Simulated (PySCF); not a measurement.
Isomers of C2H3NO. Isolated molecules, 0 K electronic values unless said otherwise. One relaxed conformer stands for each flexible species; it need not be the lowest. Strings in code marks are SMILES.

The four lowest singlet excitations (Tamm–Dancoff). The numbers are results of B3LYP-D3(BJ)/def2-TZVP in PySCF, not measurements. B3LYP has the VWN-RPA correlation part, as in Gaussian. Excitations are Tamm–Dancoff values on a coarser integration grid. The basis has no diffuse functions, so Rydberg states are missing or too high.

```csv
state,energy (eV),wavelength (nm),oscillator strength
S1,3.50,355,0.000
S2,5.11,243,0.040
S3,6.26,198,0.003
S4,7.01,177,0.029
```

Question: Which member gives these states?
(A) `NC=C=O`
(B) `[H]/N=C1\CO1`
(C) `N=C=CO`

Answer: A, `NC=C=O`
